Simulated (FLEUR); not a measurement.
FLEUR run on CuI (F-43m, 2 atoms in the cell): self-consistent single point.

Computed with PBEsol, all-electron FLAPW (FLEUR), scalar-relativistic valence.

```yaml
crystal:
  lattice:
    - [0.00000, 3.02500, 3.02500]
    - [3.02500, 0.00000, 3.02500]
    - [3.02500, 3.02500, 0.00000]
  atoms:
    - { symbol: Cu, position: [0.00000, 0.00000, 0.00000] }
    - { symbol: I, position: [0.25000, 0.25000, 0.25000] }
```

Reference input (self-consistent single point, DFT, PBE, all-electron FLAPW (FLEUR), scalar-relativistic valence): Kmax = 4 1/bohr; GmaxXC = 20 1/bohr; xcFunctional = pbe; jspins = 1; l_soc = F; mode = hist; fermiSmearingEnergy = 0.00036749 Htr; mesh (inpgen div1-3) = 5 5 5; inpgen gamma flag = false; Gmax = 20 1/bohr; numbands = 0; maxIterBroyd = 15. This run's input differs from it in these lines:

```diff
@@ -14,2 +14,3 @@
 &comp jspins=1 /
+&exco xctyp='PBEs' /
 &kpt div1=5 div2=5 div3=5 /
@@ -26,3 +27,3 @@
       <coreElectrons ctail="T" frcor="F" kcrel="0" coretail_lmax="0"/>
-      <xcFunctional name="pbe" relativisticCorrections="F"/>
+      <xcFunctional name="PBEs" relativisticCorrections="F"/>
       <magnetism jspins="1"/>
```

Output (repeated stretches shortened):

```
 Iteration:     1   Distance:      10.33889172 me/bohr^3
 Iteration:     2   Distance:       7.70038274 me/bohr^3
 Iteration:     3   Distance:       4.29231160 me/bohr^3
 Iteration:     4   Distance:       5.11241123 me/bohr^3
 Iteration:     5   Distance:       0.97442104 me/bohr^3
   [... 9 lines left out ...]
 Iteration:    15   Distance:       0.00002717 me/bohr^3
 Iteration:    16   Distance:       0.00002006 me/bohr^3
 Iteration:    17   Distance:       0.00001128 me/bohr^3
 Iteration:    18   Distance:       0.00000253 me/bohr^3
 Run finished successfully
 Stop message:
   Structural relaxation: Done

[file out, last iteration]
             iter=     19
[...]
          total density-effective poten   -1.4505615549E+04
          total charge density-energy d   -2.4494989984E+02
 Updated energy parameters for spin:           1
[...]
 fermi energy and band-weighting factors:
    0.810930

[...]
FERMIE:
          first approx. to ef    (T=0)  :   0.187696 htr   (energy of the highest occ. eigenvalue)
          number of occ. states  (T=0)  :        294
          first approx. to seigv (T=0)  : -61.830146 htr
          sum of weights of occ. states :  21.000000
          sum of semicore charge        :   0.000000 e
FERHIS:  Fermi-Energy by histogram:
          bandgap                     :   0.037224 htr
   [... lines left out ...]
          charge neutrality (T=0)     :   0.000000    (zero if the highest occ. eigenvalue is "entirely" occupied)
 Direct bandgap for spin            1 :    3.7224293688715548E-002  Htr
 ---->    free energy=                     -8769.7236589849 htr
   [... lines left out ...]
      extrapolation for T->0
 ---->    total electron energy=           -8769.7236589849 htr
 ***** TOTAL FORCES ON ATOMS *****
 TOTAL FORCE FOR ATOM TYPE=  1  X=  0.000   Y=  0.000   Z=  0.000
                       FX_TOT= 0.000000 FY_TOT= 0.000000 FZ_TOT= 0.000000
 TOTAL FORCE FOR ATOM TYPE=  2  X=  2.858   Y=  2.858   Z=  2.858
                       FX_TOT= 0.000000 FY_TOT= 0.000000 FZ_TOT= 0.000000
 Structural relaxation: Done
```

The run converged in 18 iterations. FLEUR gives forces in its relaxation mode, with a further iteration, so its stop message speaks of a relaxation. Against the reference run the gap on the mesh goes from 1.126 to 1.013 eV.

The starting cell has typed, rounded lattice constants, without a prior relaxation at this level. Spin-orbit coupling is off. Values depend on the basis (sphere radii, cutoffs, local orbitals), which need not be converged.

Cost on one core of a shared machine: roughly 50 s.
